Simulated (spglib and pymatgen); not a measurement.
**PmMg: a form to analyse**

Space group Pm-3m (No. 221); a = 3.8693 Å, b = 3.8693 Å, c = 3.8693 Å, α = 90.00°, β = 90.00°, γ = 90.00°

| atom | site | symmetry | x | y | z |
|---|---|---|---|---|---|
| Pm | 1b | m-3m | 0.5000 | 0.5000 | 0.5000 |
| Mg | 1a | m-3m | 0.0000 | 0.0000 | 0.0000 |

Q: Compute the powder pattern for Cu Kα radiation (λ = 1.54184 Å).

A: Simulated powder pattern, Cu Kα, λ = 1.54184 Å (kinematic, ideal powder, no thermal factors, no anomalous dispersion; the 30 strongest lines at most, above 1 %, up to 2θ = 90°):

| 2θ (°) | d (Å) | I/Imax (%) | hkl |
|---|---|---|---|
| 22.98 | 3.869 | 59 | (100) |
| 32.73 | 2.736 | 100 | (110) |
| 40.37 | 2.234 | 19 | (111) |
| 46.97 | 1.935 | 18 | (200) |
| 52.91 | 1.730 | 25 | (210) |
| 58.42 | 1.580 | 37 | (211) |
| 68.60 | 1.368 | 11 | (220) |
| 73.41 | 1.290 | 12 | (221)+(300) |
| 78.11 | 1.224 | 16 | (310) |
| 82.72 | 1.167 | 7.2 | (311) |
| 87.29 | 1.117 | 4.1 | (222) |

The structure is the DFT-relaxed one (GGA, GGA+U or r2SCAN) of Materials Project entry mp-569593. (spglib and pymatgen; tolerance 0.01 Å.)
